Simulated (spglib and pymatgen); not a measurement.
**Sr$_{2}$CaMoO$_{6}$ in Pmm2**

Space group Pmm2 (No. 25); a = 5.8919 Å, b = 8.3532 Å, c = 5.9531 Å, α = 90.00°, β = 90.00°, γ = 90.00°

```csv
atom,site,symmetry,x,y,z
Sr,2g,m..,0.0000,0.2544,0.4807
Sr,2h,m..,0.5000,0.2486,0.0101
Ca,1c,mm2,0.5000,0.0000,0.5267
Ca,1b,mm2,0.0000,0.5000,0.0025
Mo,1a,mm2,0.0000,0.0000,0.0293
Mo,1d,mm2,0.5000,0.5000,0.5096
O,2h,m..,0.5000,0.2682,0.5179
O,2f,.m.,0.2646,0.5000,0.7363
O,2g,m..,0.0000,0.2323,0.0411
O,2e,.m.,0.2219,0.0000,0.2767
O,2f,.m.,0.2697,0.5000,0.2744
O,2e,.m.,0.2455,0.0000,0.8187
```

Q: How many optical modes are there at Γ, of which symmetry, and which show in IR and Raman spectra?

A: Point group mm2, 20 atoms in the primitive cell, 60 modes. Γ = 20A1 + 8A2 + 16B1 + 16B2. Acoustic: A1 + B1 + B2. IR active: 19A1 + 15B1 + 15B2. Raman active: 19A1 + 8A2 + 15B1 + 15B2. Silent: none. (Labels as in phonopy's character tables, standard setting.)

Q: Which tensor components does the point group allow?

A: 
| Item | Value |
|---|---|
| Point group | mm2 |
| Centre of inversion | no |
| Chiral (Sohncke) group | no |
| Spontaneous polarisation | allowed, components z |
| Dielectric tensor | 3 independent; non-zero ε11, ε22, ε33 |
| Piezoelectric tensor | 5 independent; non-zero d15, d24, d31, d32, d33 |
| Elastic tensor | 9 independent; non-zero C11, C12, C13, C22, C23, C33, C44, C55, C66 |

(Cartesian frame: a along x, b in the xy plane; Voigt indices.)

Coordinates from mp-1179251 of the Materials Project (computed, not measured). By spglib and pymatgen, symprec 0.01 Å.
